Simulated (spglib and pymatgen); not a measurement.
```yaml
crystal:
  lattice:
    - [8.23595, 0.00000, 0.00000]
    - [0.00000, 6.78145, 0.00000]
    - [0.00000, 0.00000, 8.15099]
  atoms:
    - { symbol: Cs, position: [0.64497, 0.75000, 0.88356] }
    - { symbol: Cs, position: [0.35503, 0.25000, 0.11644] }
    - { symbol: Cs, position: [0.85503, 0.25000, 0.38356] }
    - { symbol: Cs, position: [0.14497, 0.75000, 0.61644] }
    - { symbol: S, position: [0.06596, 0.75000, 0.13720] }
    - { symbol: S, position: [0.93404, 0.25000, 0.86280] }
    - { symbol: S, position: [0.43404, 0.25000, 0.63720] }
    - { symbol: S, position: [0.56596, 0.75000, 0.36280] }
    - { symbol: O, position: [0.90352, 0.06934, 0.76554] }
    - { symbol: O, position: [0.09648, 0.93066, 0.23446] }
    - { symbol: O, position: [0.59648, 0.93066, 0.26554] }
    - { symbol: O, position: [0.40352, 0.06934, 0.73446] }
    - { symbol: O, position: [0.40352, 0.43066, 0.73446] }
    - { symbol: O, position: [0.59648, 0.56934, 0.26554] }
    - { symbol: O, position: [0.09648, 0.56934, 0.23446] }
    - { symbol: O, position: [0.90352, 0.43066, 0.76554] }
    - { symbol: F, position: [0.25463, 0.25000, 0.50946] }
    - { symbol: F, position: [0.74537, 0.75000, 0.49054] }
    - { symbol: F, position: [0.24537, 0.75000, 0.00946] }
    - { symbol: F, position: [0.75463, 0.25000, 0.99054] }
```

Task: Compute the reciprocal basis b1, b2, b3 (a_i·b_j = 2π δ_ij).

Result: rows in 1/Å:
```
0.7629  0.0000  0.0000
0.0000  0.9265  0.0000
0.0000  0.0000  0.7708
```

Zone volume 0.5449 Å⁻³.

Task: Reduce the Γ-centred 4×6×4 Monkhorst–Pack mesh by symmetry and time reversal: how many points are left?

Result: 36 of 96.

Structure: Materials Project mp-6368, relaxed with DFT. Worked out with spglib and pymatgen to 0.01 Å.
